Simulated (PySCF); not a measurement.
C2H8AsBFN, singlet, geometry from GFN2-xTB; PySCF with DF-B3LYP/def2-TZVPP.

The PySCF input:
```python
from pyscf import gto, scf, dft

mol = gto.Mole()
mol.atom = '''
    B     0.592544    0.195972   -0.016554
    As   -0.602487   -1.268356   -0.767536
    H     0.148091   -1.316985   -2.063441
    H    -1.575411   -0.294946   -1.385360
    F     1.891553    0.173713   -0.380645
    N     0.217449    1.185480    0.881166
    C     1.129598    2.192235    1.387013
    C    -1.113485    1.332462    1.422747
    H     0.771249    3.192745    1.127705
    H     1.204633    2.121881    2.476166
    H     2.114883    2.045016    0.953841
    H    -1.089280    1.261128    2.514459
    H    -1.531519    2.307599    1.153079
    H    -1.766079    0.549481    1.034102
'''
mol.basis = 'def2-tzvpp'
mol.charge = 0
mol.spin = 0
mol.verbose = 4
mol.max_memory = 1800
mol.build()

mf = dft.RKS(mol)
mf.xc = 'b3lyp'
mf = mf.density_fit(auxbasis='def2-universal-jkfit')
mf.kernel()
```

Problem. Predict the main parts of the log of this PySCF run.

Solution. 
```
PySCF version 2.14.0

[INPUT] verbose = 4
[INPUT] num. atoms = 14
[INPUT] num. electrons = 74
[INPUT] charge = 0
[INPUT] spin (= nelec alpha-beta = 2S) = 0
[INPUT] symmetry False subgroup None
[INPUT] Mole.unit = angstrom
[INPUT] Symbol           X                Y                Z      unit          X                Y                Z       unit  Magmom
[INPUT]  1 B      0.592544000000   0.195972000000  -0.016554000000 AA    1.119745876754   0.370333408083  -0.031282526266 Bohr   0.0
[INPUT]  2 As    -0.602487000000  -1.268356000000  -0.767536000000 AA   -1.138535423611  -2.396845468449  -1.450432830744 Bohr   0.0
[INPUT]  3 H      0.148091000000  -1.316985000000  -2.063441000000 AA    0.279851431513  -2.488740960160  -3.899338364199 Bohr   0.0
[INPUT]  4 H     -1.575411000000  -0.294946000000  -1.385360000000 AA   -2.977095323627  -0.557367161536  -2.617950983927 Bohr   0.0
[INPUT]  5 F      1.891553000000   0.173713000000  -0.380645000000 AA    3.574517120099   0.328269994277  -0.719314800685 Bohr   0.0
[INPUT]  6 N      0.217449000000   1.185480000000   0.881166000000 AA    0.410919056061   2.240232526149   1.665162410278 Bohr   0.0
[INPUT]  7 C      1.129598000000   2.192235000000   1.387013000000 AA    2.134630850856   4.142723750686   2.621074701211 Bohr   0.0
[INPUT]  8 C     -1.113485000000   1.332462000000   1.422747000000 AA   -2.104181693811   2.517988251390   2.688602174547 Bohr   0.0
[INPUT]  9 H      0.771249000000   3.192745000000   1.127705000000 AA    1.457449383845   6.033413635574   2.131053599303 Bohr   0.0
[INPUT] 10 H      1.204633000000   2.121881000000   2.476166000000 AA    2.276426450613   4.009773958918   4.679275578960 Bohr   0.0
[INPUT] 11 H      2.114883000000   2.045016000000   0.953841000000 AA    3.996549655499   3.864520160354   1.802498256381 Bohr   0.0
[INPUT] 12 H     -1.089280000000   1.261128000000   2.514459000000 AA   -2.058440872966   2.383186528020   4.751638861448 Bohr   0.0
[INPUT] 13 H     -1.531519000000   2.307599000000   1.153079000000 AA   -2.894151464568   4.360730115320   2.179003509987 Bohr   0.0
[INPUT] 14 H     -1.766079000000   0.549481000000   1.034102000000 AA   -3.337405624346   1.038368600652   1.954169564865 Bohr   0.0

nuclear repulsion = 417.436553043731
number of shells = 119
number of NR pGTOs = 461
number of NR cGTOs = 315
basis = def2-tzvpp
ecp = {}

******** <class 'pyscf.df.df_jk.DFRKS'> ********
method = DFRKS
initial guess = minao
damping factor = 0
level_shift factor = 0
DIIS = <class 'pyscf.scf.diis.CDIIS'>
diis_start_cycle = 1
diis_space = 8
diis_damp = 0
SCF conv_tol = 1e-09
SCF conv_tol_grad = None
SCF max_cycles = 50
direct_scf = False
XC library pyscf.dft.libxc version 7.1.2
    S. Lehtola, C. Steigemann, M. J. T. Oliveira, and M. A. L. Marques,  SoftwareX 7, 1–5 (2018)
XC functionals = b3lyp
    P. J. Stephens, F. J. Devlin, C. F. Chabalowski, and M. J. Frisch,  J. Phys. Chem. 98, 11623 (1994)
radial grids:
    Treutler-Ahlrichs [JCP 102, 346 (1995); DOI:10.1063/1.469408] (M4) radial grids

becke partition: Becke, JCP 88, 2547 (1988); DOI:10.1063/1.454033
pruning grids: <function nwchem_prune>
grids dens level: 3
symmetrized grids: False
atomic radii adjust function: <function treutler_atomic_radii_adjust>
small_rho_cutoff = 0
Set gradient conv threshold to 3.16228e-05
Initial guess from minao.
tot grids = 169336
******** <class 'pyscf.df.df.DF'> ********
auxbasis = def2-universal-jkfit
init E= -2496.31427002135
  HOMO = -0.284373576329354  LUMO = -0.0499581785923624  gap/eV = 6.37877
cycle= 1 E= -2496.53283834596  delta_E= -0.219  |g|= 0.682  |ddm|= 2.92
  HOMO = -0.207127099775527  LUMO = 0.0161784747655257  gap/eV = 6.07645
cycle= 2 E= -2496.47122644381  delta_E= 0.0616  |g|= 0.941  |ddm|= 0.951
  HOMO = -0.245037844445592  LUMO = 0.00753347148456567  gap/eV = 6.87282
cycle= 3 E= -2496.59557960443  delta_E= -0.124  |g|= 0.131  |ddm|= 0.583
  HOMO = -0.253031127319849  LUMO = 0.00349853777115292  gap/eV = 6.98053
cycle= 4 E= -2496.5979397557  delta_E= -0.00236  |g|= 0.028  |ddm|= 0.0843
  HOMO = -0.252541080175254  LUMO = 0.00390984801245353  gap/eV = 6.97839
cycle= 5 E= -2496.59802990603  delta_E= -9.02e-05  |g|= 0.0147  |ddm|= 0.0257
  HOMO = -0.25291538566972  LUMO = 0.00386662601770188  gap/eV = 6.98739
cycle= 6 E= -2496.59807896613  delta_E= -4.91e-05  |g|= 0.00411  |ddm|= 0.0115
  HOMO = -0.252710495240153  LUMO = 0.00390581470948871  gap/eV = 6.98289
cycle= 7 E= -2496.59808207035  delta_E= -3.1e-06  |g|= 0.000555  |ddm|= 0.00243
  HOMO = -0.252731257089431  LUMO = 0.00391377212622502  gap/eV = 6.98367
cycle= 8 E= -2496.59808215118  delta_E= -8.08e-08  |g|= 0.000121  |ddm|= 0.000538
  HOMO = -0.252728653701367  LUMO = 0.00391091428236611  gap/eV = 6.98352
cycle= 9 E= -2496.59808215508  delta_E= -3.9e-09  |g|= 3.72e-05  |ddm|= 0.000144
  HOMO = -0.252728460288549  LUMO = 0.00391227229575143  gap/eV = 6.98355
cycle= 10 E= -2496.59808215548  delta_E= -4.02e-10  |g|= 9.24e-06  |ddm|= 4.23e-05
  HOMO = -0.252728487340104  LUMO = 0.0039119503533196  gap/eV = 6.98354
Extra cycle  E= -2496.59808215547  delta_E= 1.41e-11  |g|= 1.23e-05  |ddm|= 1.42e-05
converged SCF energy = -2496.59808215547
```
